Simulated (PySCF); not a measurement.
Gas-phase reaction: InH2Cl + Cl ⇌ InCl2 + 2 H

Computed with PySCF (xtb for GFN2) and rigid-rotor harmonic-oscillator thermochemistry at 1 bar. † marks an energy on the PBE0/def2-TZVP geometry and frequencies; other levels use their own. MP2 freezes the core. Open shells (unrestricted): Cl (multiplicity 2), InCl2 (multiplicity 2), H (multiplicity 2); the rest are closed-shell singlets. GFN2 has no spin-polarisation term. Spin-orbit splitting is ignored; it lowers the true energy and changes the entropy of Cl. B3LYP is the form with VWN-RPA correlation. In: scalar-relativistic def2 core potential, no spin-orbit coupling. InH2Cl, InCl2: computed as isolated molecules; such fragments, hydroxides, amides, oligomers or adducts are transient or little studied in the gas. MP2 isn't extrapolated to the basis-set limit.

```
level               ΔH°(298 K), kJ
------------------  --------------
B3LYP/def2-TZVP†                 ?
BLYP/def2-TZVP†                  ?
GFN2-xTB                         ?
M06-2X/def2-TZVP†                ?
MP2/def2-SVP†                  154
PBE/def2-SVP                   144
r2SCAN/def2-TZVP†              165
ωB97M-V/def2-TZVP†             187
```

What belongs in the gaps?


- B3LYP/def2-TZVP†, ΔH°(298 K), kJ: 188
- BLYP/def2-TZVP†, ΔH°(298 K), kJ: 173
- GFN2-xTB, ΔH°(298 K), kJ: 210
- M06-2X/def2-TZVP†, ΔH°(298 K), kJ: 155
